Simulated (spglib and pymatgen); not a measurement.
**B₂Mo₂Os structure problem**

```yaml
crystal:
  lattice:
    - [7.60561, 0.00000, 0.00000]
    - [0.00000, 9.64973, 0.00000]
    - [0.00000, 0.00000, 3.07706]
  atoms:
    - { symbol: B, position: [0.11586, 0.46078, 0.50000] }
    - { symbol: B, position: [0.88414, 0.53922, 0.50000] }
    - { symbol: B, position: [0.61586, 0.03922, 0.00000] }
    - { symbol: B, position: [0.38414, 0.96078, 0.00000] }
    - { symbol: B, position: [0.12560, 0.26743, 0.50000] }
    - { symbol: B, position: [0.87440, 0.73257, 0.50000] }
    - { symbol: B, position: [0.62560, 0.23257, 0.00000] }
    - { symbol: B, position: [0.37440, 0.76743, 0.00000] }
    - { symbol: Mo, position: [0.80828, 0.13010, 0.50000] }
    - { symbol: Mo, position: [0.19172, 0.86990, 0.50000] }
    - { symbol: Mo, position: [0.30828, 0.36990, 0.00000] }
    - { symbol: Mo, position: [0.69172, 0.63010, 0.00000] }
    - { symbol: Mo, position: [0.57384, 0.86044, 0.50000] }
    - { symbol: Mo, position: [0.42616, 0.13956, 0.50000] }
    - { symbol: Mo, position: [0.07384, 0.63956, 0.00000] }
    - { symbol: Mo, position: [0.92616, 0.36044, 0.00000] }
    - { symbol: Os, position: [0.61866, 0.39261, 0.50000] }
    - { symbol: Os, position: [0.38134, 0.60739, 0.50000] }
    - { symbol: Os, position: [0.11866, 0.10739, 0.00000] }
    - { symbol: Os, position: [0.88134, 0.89261, 0.00000] }
```

Q: Write the same structure as an XYZ file.

A: 
```xyz
20
Lattice="7.6056 0.0000 0.0000 0.0000 9.6497 0.0000 0.0000 0.0000 3.0771" Properties=species:S:1:pos:R:3 pbc="T T T"
B      0.8812     4.4464     1.5385
B      6.7244     5.2033     1.5385
B      4.6840     0.3785     0.0000
B      2.9216     9.2713     0.0000
B      0.9553     2.5806     1.5385
B      6.6503     7.0691     1.5385
B      4.7581     2.2442     0.0000
B      2.8475     7.4055     0.0000
Mo     6.1475     1.2554     1.5385
Mo     1.4581     8.3943     1.5385
Mo     2.3447     3.5694     0.0000
Mo     5.2610     6.0803     0.0000
Mo     4.3644     8.3030     1.5385
Mo     3.2412     1.3467     1.5385
Mo     0.5616     6.1716     0.0000
Mo     7.0440     3.4781     0.0000
Os     4.7053     3.7886     1.5385
Os     2.9003     5.8611     1.5385
Os     0.9025     1.0363     0.0000
Os     6.7031     8.6134     0.0000
```

Structure: Materials Project mp-1188450, relaxed with DFT. Analysis: spglib and pymatgen, 0.01 Å.
